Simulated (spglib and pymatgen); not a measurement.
Simulated powder pattern, Co Kα, λ = 1.79026 Å (kinematic, ideal powder, no thermal factors, no anomalous dispersion; the 14 strongest lines at most, above 1 %, up to 2θ = 90°):

```tsv
2θ (°)	I/Imax (%)
28.59	9.0
28.97	12
30.07	27
31.13	100
33.61	41
35.31	12
35.52	24
44.17	15
44.69	16
45.71	31
54.07	13
56.62	8.9
58.55	16
69.62	10
```

### Question
To which candidate does the pattern belong?
(A) CsSnF3, R3c, hexagonal axes (No. 161), a = b = 7.0956 Å, c = 15.6738 Å, α = β = 90.00°, γ = 120.00°
(B) Cs4Mg3F10, Cmce (No. 64), a = 6.1201 Å, b = 14.5258 Å, c = 13.6078 Å, α = β = γ = 90.00°
(C) ZnAgF3, R-3, hexagonal axes (No. 148), a = b = 5.4059 Å, c = 16.3054 Å, α = β = 90.00°, γ = 120.00°
(D) Cs4Zn3F10, Cmce (No. 64), a = 6.1931 Å, b = 14.5016 Å, c = 13.8033 Å, α = β = γ = 90.00°

### Answer
D, Cs4Zn3F10, Cmce (No. 64), a = 6.1931 Å, b = 14.5016 Å, c = 13.8033 Å, α = β = γ = 90.00°

Other candidates: CsSnF3, DFT-relaxed, Materials Project mp-998457; Cs4Mg3F10, DFT-relaxed, Materials Project mp-5476; ZnAgF3, DFT-relaxed, Materials Project mp-998537.

Structure: Materials Project mp-17951, relaxed with DFT. By spglib and pymatgen, symprec 0.01 Å.
